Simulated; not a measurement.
# Stack of 2H-HfCl2 under 2H-WSSe, shifted by a third of the diagonal in a perpendicular field, part 2 of 2

Aim: how the stack of 2H-HfCl2 under 2H-WSSe, shifted by a third of the diagonal screens a field along its normal, and what the field does to its bands. A positive field points along +c.

Plane-wave DFT, PBE-D3(BJ), built-in PAW.

So far. Step 2 (Relaxing the slab): The lattice constant a goes from 3.405 to 3.262 Å.

## (3) Atoms held, field 0, start network

A sawtooth potential applies the field, turning back in the middle of the vacuum. With the dipole correction the typed value is the field outside the slab. The induced dipole is small, so the SCF threshold is tight.

The cell differs from the one that the last finished run ended in (c 51.413 → 27.863 Å).

File input.yaml:

```yaml
crystal:
  lattice:
    - [3.2618924417, 0.0, 0.0]
    - [-1.6309462209, 2.8248817189, 0.0]
    - [0.0, 0.0, 27.862731855]
  atoms:
    - { symbol: Cl, position: [0.3333333333, 0.6666666667, 0.3230121169] }
    - { symbol: Hf, position: [0.0, 0.0, 0.3861577886] }
    - { symbol: Cl, position: [0.3333333333, 0.6666666667, 0.4490637944] }
    - { symbol: Se, position: [0.6666666667, 0.3333333333, 0.5610931315] }
    - { symbol: W, position: [0.3333333333, 0.6666666667, 0.6221526269] }
    - { symbol: S, position: [0.6666666667, 0.3333333333, 0.6769878831] }
kpoints:
  mp_grid: { grid: [18, 18, 1] }
  band_path:
    path: [[0, 0, 0], [0.5, 0, 0], [0.33333333, 0.33333333, 0], [0, 0, 0]]
    npoints: 16
hamiltonian:
  xc: pbe
  dispersion: d3bj
scf:
  occupations: { method: fermi_dirac, width: 0.02585 }
  convergence: { dr2_threshold: 1.0e-10 }
efield:
  axis: 3
  dipole_correction: true
  ramp_position: 0.97
  ramp_width: 0.06
  amplitude: 0
output:
  dos: { projected: true, e_range: [-6, 5] }
  write_potential: true
  write_density: true
  volumetric_format: npy
  elf: true
```

On the command line:

```bash
$ dft run input.yaml --threads 2 --pin off --max-ram 4096MiB --backend cpu --events-out ev --progress --plain --runs-dir out
```

Numbers of over 12 decimals in the logs are rounded to 6 here.

Log:

```text
[...]
Crystal: 6 atoms, lattice volume = 256.740 Å³
Basis set: ecut = 420 eV, 5121 PW (Γ)
Bands: 46, of which v1, the nominal top of the filled ones, is band 38 counted from 1 (37 counted from 0)
Symmetry: 6 space group operations
[...]
k-points: 37 of 324 (time reversal used)
[...]
SCF iter   1: F=—  HF=-34644.735489 eV  |F-HF|=—  |Δ(HF+E_count)|=         —  Δρ=3.62e-3  dr2=1.21e-1  ethr=1.77e-3  p=-0.070 e·Å  D=-4.95e-2 V/Å  ΔV_dip=1.38 eV  dr2_dipole=2.35e-2  V_vac-E_F(+/−)=4.98/3.60 eV  ⟨swp⟩=8.6  Hψ=7487  notcnv=0  defer=1
efield: sawtooth ramp at fractional position 0.9700 (set: `efield.ramp_position`, or a place that a band, a saddle search or an elastic batch's reference lends), width 0.0600; the density the first Hamiltonian is built on has a dipole p = -0.070 e·Å; the dipole correction subtracts the counter field D = -4.95e-2 V/Å, which shifts the + side's vacuum level by +1.38 eV against the − side's; the planar-averaged density in the ramp window peaks in size at 2.5e-5 e/Å³
[...]
SCF iter   2: F=—  HF=-34644.738498 eV  |F-HF|=—  |Δ(HF+E_count)|=   3.01e-3  Δρ=2.68e-3  dr2=8.56e-2  ethr=1.59e-4  p=-0.032 e·Å  D=-2.24e-2 V/Å  ΔV_dip=0.62 eV  dr2_dipole=1.31e-2  V_vac-E_F(+/−)=4.28/3.66 eV  ⟨swp⟩=3.6  Hψ=2758  notcnv=0  defer=85
[...]
SCF iter  13: F=-34644.732783 eV  HF=-34644.732783 eV  |F-HF|=7.28e-12  |Δ(HF+E_count)|=  6.55e-11  Δρ=5.99e-8  dr2=1.87e-11  ethr=1.00e-12  p=-0.043 e·Å  D=-3.03e-2 V/Å  ΔV_dip=0.84 eV  dr2_dipole=1.03e-13  V_vac-E_F(+/−)=4.36/3.51 eV  ⟨swp⟩=11.4  Hψ=5405  notcnv=0
SCF 1 converged in 13 iterations: F = -34644.732783 eV  dr2 = 1.87e-11
[...]
NSCF: frozen V_eff on 49 k-points
efield: sawtooth ramp at fractional position 0.9700 (kept from the solve that this one continues, or follows in the run), width 0.0600; the density the first Hamiltonian is built on has a dipole p = -0.043 e·Å; the dipole correction subtracts the counter field D = -3.03e-2 V/Å, which shifts the + side's vacuum level by +0.84 eV against the − side's; the planar-averaged density in the ramp window peaks in size at 5.5e-6 e/Å³
WARN: The output density's exchange-correlation potential varies sharply where the density is thin. Do not read a vacuum level from v_tot or v_xc, or from such a field of the output density. On a cell that repeats whose density bears no net charge and no dipole along the vacuum's axis use v_es (v_loc + v_h of the components); under efield.dipole_correction with no amplitude use v_es + v_field, which holds any externa [...]
SCF converged after 13 iterations
Free energy (F): -34644.732783 eV
[...]
Internal energy: -34644.732778 eV  (E = F + TS)
E sigma→0 (E₀):  -34644.732781 eV
Entropy (-TS):   -0.000004 eV (-0.001 meV/atom)
Fermi energy:    3.820257 eV
Dipole field:    D = -0.030311 V/Å  (p = -0.043006 e·Å, saw-weighted, corrected)
Work function:   Φ+ = 4.3558 eV   Φ− = 3.5113 eV
Levels:          The Fermi level and band energies are counted from a zero that moves with the ramp; work functions are not
[...]
--- Band table (eV; the first three rows and the last of 37) ---
  k-point 0: bands = [... 34 lower, 1.0373, 1.0373, 2.3058, 2.6774, 4.9933, 4.9933, 5.2521, 5.2521, ... 4 higher]
  k-point 1: bands = [... 34 lower, 0.9676, 1.0670, 2.3022, 2.6713, 4.9155, 5.0434, 5.1816, 5.3193, ... 4 higher]
  k-point 2: bands = [... 34 lower, 0.7950, 1.0864, 2.2460, 2.6581, 4.7280, 4.9706, 5.1048, 5.1904, ... 4 higher]
  k-point 36: bands = [... 34 lower, -0.8189, 0.0783, 2.3531, 3.6363, 4.0042, 5.4684, 5.7603, 6.2491, ... 4 higher]
```

Elapsed: 39 s, on 2 threads of Arm Neoverse V2, shared host; peak memory 0.81 GiB.

This step gave:

- dipole along the normal: -0.04301 e·Å
- gap along the path: 0.3679 eV
- smallest direct gap along the path: 0.3679 eV
- step between the vacuum levels: 0.8445 eV
- ionisation energy, upper face: 4.540 eV
- electron affinity, upper face: 4.172 eV
- ionisation energy, lower face: 3.695 eV
- gap, the smaller of path and mesh: 0.3679 eV

Running mean over a fixed 2.8 Å (it still follows the layers) of the planar mean; the ramp of the sawtooth is left out. Table of electron's electrostatic potential energy less the Fermi level by z:

```
z (Å)  electron's electrostatic potential energy less the Fermi level (eV)
    4                                                                 3.51
    5                                                                 3.51
    6                                                                 3.49
    7                                                                 2.86
    8                                                                -1.36
    9                                                                -5.38
   10                                                                -9.95
   11                                                                -9.47
   12                                                                -8.36
   13                                                                -3.38
   14                                                                -1.22
   15                                                                -2.47
   16                                                                -8.02
   17                                                                -11.0
   18                                                                -11.4
   19                                                                -5.34
   20                                                              -0.0649
   21                                                                 3.83
   22                                                                 4.33
   23                                                                 4.35
   24                                                                 4.36
```

The density of states has structure finer than the step of the table below, so its rows give means over 0.2 eV, whole bins alone (the curve runs from -6 to 2.02 eV). Peaks (eV: height): -5.92: 9.16, -5.70: 11.2, -5.56: 10.2, -5.50: 10.5, -4.81: 10.1, -4.68: 14.2, 1.31: 9.68.

Table of density of states by energy, zero at the Fermi level of the run, which the smearing sets inside the gap; means over each step:

```
energy (eV)  density of states (states/eV a cell)
       -5.8                                  7.29
       -5.6                                  8.26
       -5.4                                  5.21
       -5.2                                  4.05
       -5.0                                  4.57
       -4.8                                  8.25
       -4.6                                  5.64
       -4.4                                  2.21
       -4.2                                  2.07
       -4.0                                  1.94
       -3.8                                  1.04
       -3.6                                  3.13
       -3.4                                  4.05
       -3.2                                  3.12
       -3.0                                  2.84
       -2.8                                  2.65
       -2.6                                 0.738
       -2.4                                  1.35
       -2.2                                  3.32
       -2.0                                  2.33
       -1.8                                  1.56
       -1.6                                  2.43
       -1.4                                  2.04
       -1.2                                  4.12
       -1.0                                 0.974
       -0.8                                 0.639
       -0.6                                 0.491
       -0.4                                 0.382
       -0.2                                 0.119
        0.0                                     0
        0.2                                 0.101
        0.4                                  1.68
        0.6                                  3.43
        0.8                                  3.30
        1.0                                  5.23
        1.2                                  6.21
        1.4                                  5.82
        1.6                                  4.43
        1.8                                  3.32
```

Projected DOS per atom over height of the atomic layer and energy from the Fermi level. Layers: Cl Hf Cl Se W S from below.

Ten even steps from '0' (0.00 states/eV) to '9' (2.77 states/eV), each cell a mean:
```
030152
030192
030292
010160
000020
000000
010000
010000
070000
050010
000041
000162
000111
000422
000533
000423
000122
000122
514445
505111
516233
716224
```
Columns: height of the atomic layer (Å) from 9 to 18.9 (not evenly spaced); rows upwards: energy from the Fermi level (eV) from -5.96 to 1.96.

The electronic bands at the labelled points (eV, zero at the Fermi level of the run, which the smearing sets inside the gap):

```
  point  band 35  band 36  band 37  band 38  band 39  band 40  band 41  band 42
      Γ    -2.78    -2.78    -1.51    -1.14     1.17     1.17     1.43     1.43
halfway    -3.13    -3.10    -2.22    -1.33     0.60     1.02     1.16     1.62
      M    -3.55    -2.53    -2.34    -1.63     1.12     1.45     2.18     2.42
halfway    -4.17    -3.55    -1.83    -0.99     0.82     1.71     2.17     2.39
      K    -4.64    -3.74    -1.47    -0.18     0.18     1.65     1.94     2.43
halfway    -3.55    -2.85    -2.16    -1.16     0.34     0.84     1.21     1.44
      Γ    -2.78    -2.78    -1.51    -1.14     1.17     1.17     1.43     1.43
```

Electrostatic potential energy in the ca plane at fractional y = 0.667, with atoms of Cl and W within 0.2 Å of it. With pseudopotentials it is smooth inside the atoms' cores, unlike the true potential.

Ten even steps from '0' (-52 eV) to '9' (8 eV), each cell a mean:
```
99999999998876788999999998778888888888999999
99999999998876788999999998778898888888999999
99999999888877788888999998888876788889999999
99999985447888887435899999998631258999999999
99999961004899984001699999997400027999999999
99999961004899984001699999997300016899999999
99999984236888886324899999998620147999999999
99999998888887888888999999888876678899999999
```
Columns run along c (16.0 Å, from fractional 0.22 to 0.79 of the cell; values clipped at the 3rd and 97th percentile), rows up along a (3.3 Å). Atoms in or near the plane, at fractional coordinates: Cl at (0.32, 0.33), Cl at (0.45, 0.33), W at (0.62, 0.33).

ELF in the ca plane at fractional y = 0.667, with atoms of Cl and W within 0.2 Å of it. It is the smooth field of the valence electrons, not physical close to the nuclei.

Values, 5 rows by 16 columns, each cell a mean:
```
0.23 0.17 0.18 0.07 0.37 0.71 0.56 0.33 0.66 0.72 0.33 0.02 0.00 0.00 0.00 0.00
0.19 0.21 0.59 0.34 0.25 0.62 0.46 0.28 0.55 0.58 0.21 0.01 0.00 0.00 0.00 0.00
0.31 0.44 0.75 0.75 0.08 0.26 0.38 0.58 0.34 0.18 0.02 0.00 0.00 0.00 0.00 0.00
0.35 0.49 0.62 0.80 0.07 0.17 0.41 0.48 0.34 0.10 0.01 0.00 0.00 0.00 0.00 0.00
0.21 0.29 0.79 0.56 0.15 0.50 0.39 0.40 0.43 0.42 0.10 0.01 0.00 0.00 0.00 0.00
```
Columns run along c (16.0 Å, from fractional 0.36 to 0.94 of the cell), rows up along a (3.3 Å). Atoms in or near the plane, at fractional coordinates: Cl at (0.45, 0.33), W at (0.62, 0.33).

Valence density in the ca plane at fractional y = 0.667, with atoms of Cl and W within 0.2 Å of it. It is the smooth field of the valence electrons, not physical close to the nuclei.

Ten steps, logarithmic in the rise over the least value, from '0' (0.0 e/Å³) to '9' (5.0 e/Å³), each cell a mean:
```
00000000000000000122333466433322111234554434
00000000000000000112233466433221101234554433
00000000000000001234544444444543211234444455
00000000000000001467765433356776421123345688
00000000000000002577676433467677521112345899
00000000000000002576676433467667521112336899
00000000000000002467775433457776421122345799
00000000000000001245554444445554211134444556
```
Columns run along c (16.0 Å, from fractional 0.07 to 0.64 of the cell), rows up along a (3.3 Å). Atoms in or near the plane, at fractional coordinates: Cl at (0.32, 0.33), Cl at (0.45, 0.33), W at (0.62, 0.33).

The gap is 0.37 eV, with the valence edge 4.54 eV and the conduction edge 4.17 eV under the upper vacuum level. Spin-orbit coupling, left out in this run, matters for the bands of elements this heavy.

## (4) Atoms held, field 0.1 V/Å

input.yaml: that of step 3 with these lines changed.

```diff
@@ -26,7 +26,6 @@
   dipole_correction: true
-  ramp_position: 0.97
-  ramp_width: 0.06
-  amplitude: 0
+  ramp_position: 0.9551
+  ramp_width: 0.0908
+  amplitude: 0.1
 output:
-  dos: { projected: true, e_range: [-6, 5] }
   write_potential: true
@@ -34,2 +33 @@
   volumetric_format: npy
-  elf: true
```

Log:

```text
[...]
Crystal: 6 atoms, lattice volume = 256.740 Å³
Basis set: ecut = 420 eV, 5121 PW (Γ)
Bands: 46, of which v1, the nominal top of the filled ones, is band 38 counted from 1 (37 counted from 0)
Symmetry: 6 space group operations
[...]
k-points: 37 of 324 (time reversal used)
[...]
k-point 0: bands = [... 34 lower, 1.1031, 1.1031, 2.3407, 2.6611, 4.9366, 4.9366, 5.3222, 5.3222, ... 4 higher]
  k-point 1: bands = [... 34 lower, 1.0331, 1.1301, 2.3461, 2.6462, 4.8581, 4.9870, 5.2506, 5.3839, ... 4 higher]
  k-point 2: bands = [... 34 lower, 0.8599, 1.1467, 2.3096, 2.6128, 4.6776, 5.0235, 5.1407, 5.1788, ... 4 higher]
  k-point 36: bands = [... 34 lower, -0.7531, 0.1468, 2.4191, 3.5796, 4.0710, 5.5337, 5.7346, 6.2841, ... 4 higher]
[key lines of the parts left out:]
SCF converged after 15 iterations
Free energy (F): -34644.731115 eV
Fermi energy:    3.825161 eV
Dipole field:    D = 0.006785 V/Å  (p = 0.009627 e·Å, saw-weighted, corrected)
```

It took 41 s on 2 threads; peak memory 0.81 GiB.

The dipole is 0.00963 e·Å, 0.0526 e·Å from its value without field, and the gap 0.491 eV.

## (5) Atoms held, field -0.1 V/Å

input.yaml: that of step 4 with these lines changed.

```diff
@@ -28,3 +28,3 @@
   ramp_width: 0.0908
-  amplitude: 0.1
+  amplitude: -0.1
 output:
```

Log:

```text
[...]
Crystal: 6 atoms, lattice volume = 256.740 Å³
Basis set: ecut = 420 eV, 5121 PW (Γ)
Bands: 46, of which v1, the nominal top of the filled ones, is band 38 counted from 1 (37 counted from 0)
Symmetry: 6 space group operations
[...]
k-points: 37 of 324 (time reversal used)
[...]
k-point 0: bands = [... 34 lower, 0.9718, 0.9718, 2.2549, 2.7072, 5.0466, 5.0466, 5.1821, 5.1821, ... 4 higher]
  k-point 1: bands = [... 34 lower, 0.9022, 1.0039, 2.2453, 2.7069, 4.9694, 5.0962, 5.1122, 5.2490, ... 4 higher]
  k-point 2: bands = [... 34 lower, 0.7304, 1.0258, 2.1783, 2.7049, 4.7632, 4.9285, 5.0315, 5.1818, ... 4 higher]
  k-point 36: bands = [... 34 lower, -0.8840, 0.0102, 2.2873, 3.6895, 3.9377, 5.4031, 5.7715, 6.2251, ... 4 higher]
[key lines of the parts left out:]
SCF converged after 16 iterations
Free energy (F): -34644.739721 eV
Fermi energy:    3.813653 eV
Dipole field:    D = -0.067530 V/Å  (p = -0.095813 e·Å, saw-weighted, corrected)
```

Run time: 42 s. Hardware: 2 threads; peak memory 0.8 GiB; 84 s of CPU time.

The dipole is -0.0958 e·Å, -0.0528 e·Å from its value without field, and the gap 0.248 eV.

## (6) Response, atoms held

This step: plane-wave DFT, PBE-D3(BJ), built-in PAW; response to a field along the normal, atoms held.

The dipoles give the slope, and the difference of two potentials shows where the field is screened.

This step gave:

| Property | Result |
| --- | --- |
| equivalent conductor thickness p/(ε₀AE) | 10.35 Å |
| distance between the outer atoms | 9.863 Å |

The dipole of the cell by applied field:

```
applied field (V/Å)  dipole of the cell (e·Å)
            -0.1000                   -0.0958
             0.0000                   -0.0430
             0.1000                   0.00963
```

Local field over the applied field, running mean. From the potentials at -0.1 and 0.1 V/Å; running mean over 2.8 Å. Local field over applied field against z:

z (Å), local field over applied field and a bar:
```
      4.5      0.999 ##############################
      5.0      0.997 ##############################
      5.5      0.991 ##############################
      6.0      0.974 #############################
      6.5      0.931 ############################
      7.0      0.838 #########################
      7.5      0.699 #####################
      8.0      0.540 ################
      8.5      0.390 ###########
      9.0      0.262 #######
      9.5      0.164 ####
     10.0      0.120 ###
     10.5      0.113 ##
     11.0      0.111 ##
     11.5      0.111 ##
     12.0      0.139 ###
     12.5      0.209 #####
     13.0      0.280 ########
     13.5      0.326 #########
     14.0      0.340 #########
     14.5      0.319 #########
     15.0      0.253 #######
     15.5      0.163 ####
     16.0      0.091 ##
     16.5      0.054 
     17.0      0.039 
     17.5      0.044 
     18.0      0.072 #
     18.5      0.130 ###
     19.0      0.236 ######
     19.5      0.382 ###########
     20.0      0.545 ################
     20.5      0.702 #####################
     21.0      0.839 #########################
     21.5      0.931 ############################
     22.0      0.974 #############################
     22.5      0.991 ##############################
     23.0      0.997 ##############################
     23.5      0.999 ##############################
```

The induced electron density oscillates, so the rows of the table below give means over windows of 1 Å about each position, cut where the curve ends. Its maxima inside the range that stand out by 2 % of the span (Å: e/Å³ per V/Å): 8.1: 0.00371, 10.4: 8.5e-4, 11.8: 8.4e-4, 14.7: 0.00269, 17.8: 3.8e-4, 19.0: -8.7e-4. Its minima: 9.7: -0.00102, 11.2: -6.2e-4, 13.2: -0.00264, 16.7: -6.6e-4, 18.7: -0.00105, 19.9: -0.00358.

Electrons, planar mean, per unit field. Induced electron density against z; means over each step:

```
z (Å)  induced electron density (e/Å³ per V/Å)
    5                                   1.5e-5
    6                                   1.1e-4
    7                                   8.5e-4
    8                                  0.00304
    9                                  0.00104
   10                                  -2.0e-4
   11                                  -5.2e-5
   12                                   2.0e-4
   13                                 -0.00199
   14                                   1.8e-4
   15                                  0.00185
   16                                   4.0e-4
   17                                  -2.8e-4
   18                                   9.7e-5
   19                                 -0.00130
   20                                 -0.00299
   21                                  -8.6e-4
   22                                  -1.2e-4
   23                                  -1.3e-5
```

The smaller of the gaps on the path and on the k-mesh, counted as 0 under 0.03 eV. Gap against applied field:

```
applied field (V/Å)  gap (eV)
            -0.1000     0.248
             0.0000     0.368
             0.1000     0.491
```

By hand: between -0.1 and 0.1 V/Å the dipole changes by 0.1054 e·Å, a slope of 0.5272 e·Å²/V. A perfect conductor of thickness t has p = ε₀AEt, so t = 180.95 × 0.5272 / 9.214 = 10.35 Å (e/ε₀ = 180.95 V·Å, A in Å²).

The induced dipole is that of a conductor 10.35 Å thick.

## (7) Results

- gap without field: 0.368 eV
- ionisation energy, upper face: 4.54 eV
- electron affinity, upper face: 4.17 eV
- step between the vacuum levels: 0.845 eV
- equivalent conductor thickness, atoms held: 10.4 Å

In words: The induced dipole equals that of a perfect conductor 10.35 Å thick, while the outer atoms lie 9.86 Å apart; an out-of-plane ε follows only once a thickness t is chosen, by 1 − 1/ε = 10.35 Å / t. The two faces differ: the vacuum level above lies 0.84 eV higher than the one below. The gap goes from 0.37 eV to 0.25 eV at -0.1 V/Å. With the field reversed the gap is 0.49 eV at 0.1 V/Å. Semilocal functionals give gaps that are too small, and excitons are not included. Spin-orbit coupling is left out, which matters for the bands of elements this heavy.

[Logs are printed without paths, hosts, clocks, repeated set-up lines and the standing remarks that a program may print on its own settings, such as how far it seeks lower states.]

[Hosts, paths, dates, database ids (printed as entryN), source tags and the programs' standing remarks are cut or masked in the printed files.]

[Maps of the electrostatic potential energy from the program leave out the sawtooth potential of an applied field or a dipole correction, so their vacuum need not be flat; planar profiles and work functions include it.]

[The density of states shown here was stored with 400 of the rows of the run's finer table, so its peaks can read low, often by over a quarter, or be missed, and its means over a window can be off by a tenth or more.]
